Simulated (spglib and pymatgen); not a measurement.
**Cs₂LiInF₆ structure problem**

Space group Fm-3m (No. 225); a = b = c = 8.8611 Å, α = β = γ = 90.00°

```json
[
 {"atom": "Cs", "site": "8c", "symmetry": "-43m", "x": "0.2500", "y": "0.2500", "z": "0.2500"},
 {"atom": "Li", "site": "4b", "symmetry": "m-3m", "x": "0.5000", "y": "0.5000", "z": "0.5000"},
 {"atom": "In", "site": "4a", "symmetry": "m-3m", "x": "0.0000", "y": "0.0000", "z": "0.0000"},
 {"atom": "F", "site": "24e", "symmetry": "4m.m", "x": "0.0000", "y": "0.0000", "z": "0.2411"}
]
```

Problem. With the formal charges Cs +1, Li +1, In +3, F -1, give the electrostatic site potentials and the Ewald energy per formula unit.

Solution. Ewald energy -88.34 eV per Cs2LiInF6 (-8524 kJ/mol). Potentials: Cs (8c) -8.75 V, Li (4b) -13.41 V, In (4a) -26.93 V, F (24e) 10.83 V (zero of potential: the cell average). This is the point-charge term alone, without repulsion, polarisation or covalency.

Structure: Materials Project mp-1113016, relaxed with DFT. Worked out with spglib and pymatgen to 0.01 Å.
